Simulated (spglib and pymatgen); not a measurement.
**BPO4 in P3₁21**

Space group P3₁21 (No. 152); a = b = 4.461 Å, c = 9.912 Å, α = β = 90.00°, γ = 120.00°

| atom | site | symmetry | x | y | z |
|---|---|---|---|---|---|
| B | 3a | .2. | 0.5344 | 0.5344 | 0.0000 |
| P | 3b | .2. | 0.5352 | 0.5352 | 0.5000 |
| O | 6c | 1 | 0.4071 | 0.2715 | 0.3856 |
| O | 6c | 1 | 0.2820 | 0.4054 | 0.1098 |

Q: List all atoms of the conventional cell.

A: 18 atoms, in fractional coordinates:

```
atom       x       y       z
----  ------  ------  ------
B     0.0000  0.4656  0.6667
B     0.4656  0.0000  0.3333
B     0.5344  0.5344  0.0000
P     0.0000  0.4648  0.1667
P     0.4648  0.0000  0.8333
P     0.5352  0.5352  0.5000
O     0.1356  0.7285  0.2811
O     0.2715  0.4071  0.6144
O     0.4071  0.2715  0.3856
O     0.5929  0.8644  0.9477
O     0.7285  0.1356  0.7189
O     0.8644  0.5929  0.0523
O     0.1234  0.7180  0.7765
O     0.2820  0.4054  0.1098
O     0.4054  0.2820  0.8902
O     0.5946  0.8766  0.4431
O     0.7180  0.1234  0.2235
O     0.8766  0.5946  0.5569
```

Coordinates from mp-11653 of the Materials Project (computed, not measured). Worked out with spglib and pymatgen to 0.01 Å.
